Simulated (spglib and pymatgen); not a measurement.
Space group Pc (No. 7); a = 4.892 Å, b = 5.500 Å, c = 12.789 Å, α = γ = 90.00°, β = 112.30°

```json
[
 {"atom": "Ta", "site": "2a", "symmetry": "1", "x": "0.8569", "y": "0.3806", "z": "0.3579"},
 {"atom": "Sb", "site": "2a", "symmetry": "1", "x": "0.3498", "y": "0.1187", "z": "0.8547"},
 {"atom": "Sb", "site": "2a", "symmetry": "1", "x": "0.5651", "y": "0.7240", "z": "0.1066"},
 {"atom": "Sb", "site": "2a", "symmetry": "1", "x": "0.1513", "y": "0.2285", "z": "0.1060"},
 {"atom": "O", "site": "2a", "symmetry": "1", "x": "0.3474", "y": "0.0681", "z": "0.0098"},
 {"atom": "O", "site": "2a", "symmetry": "1", "x": "0.1724", "y": "0.5692", "z": "0.0086"},
 {"atom": "O", "site": "2a", "symmetry": "1", "x": "0.3614", "y": "0.0989", "z": "0.6964"},
 {"atom": "O", "site": "2a", "symmetry": "1", "x": "0.5333", "y": "0.4021", "z": "0.1976"},
 {"atom": "O", "site": "2a", "symmetry": "1", "x": "0.0958", "y": "0.1699", "z": "0.3004"},
 {"atom": "O", "site": "2a", "symmetry": "1", "x": "0.0054", "y": "0.6694", "z": "0.2977"},
 {"atom": "O", "site": "2a", "symmetry": "1", "x": "0.6884", "y": "0.1065", "z": "0.4035"},
 {"atom": "O", "site": "2a", "symmetry": "1", "x": "0.6186", "y": "0.6085", "z": "0.4067"}
]
```

Problem. Which reflections appear in the electron diffraction pattern down [210]?

Solution. one of each Friedel pair, out to 0.79 1/Å (kinematic intensities, thin crystal, no double diffraction; above 0.5 % of the strongest):

```tsv
hkl	g (1/Å)	d (Å)	I (%)
002	0.169	5.916	2.9
004	0.338	2.958	100
1 -2 1	0.450	2.223	4.5
1 -2 -3	0.450	2.220	8.9
1 -2 2	0.488	2.050	2.5
1 -2 -4	0.489	2.047	2.7
006	0.507	1.972	1.6
1 -2 3	0.537	1.864	0.7
1 -2 -5	0.537	1.861	0.8
1 -2 4	0.593	1.685	1.6
1 -2 -6	0.594	1.683	1.8
1 -2 -7	0.657	1.522	1.4
008	0.676	1.479	23
1 -2 6	0.723	1.382	1.4
1 -2 -8	0.724	1.380	1.5
1 -2 7	0.794	1.260	1.7
```

The structure is the DFT-relaxed one (GGA, GGA+U or r2SCAN) of Materials Project entry mp-1217944. Worked out with spglib and pymatgen to 0.01 Å.
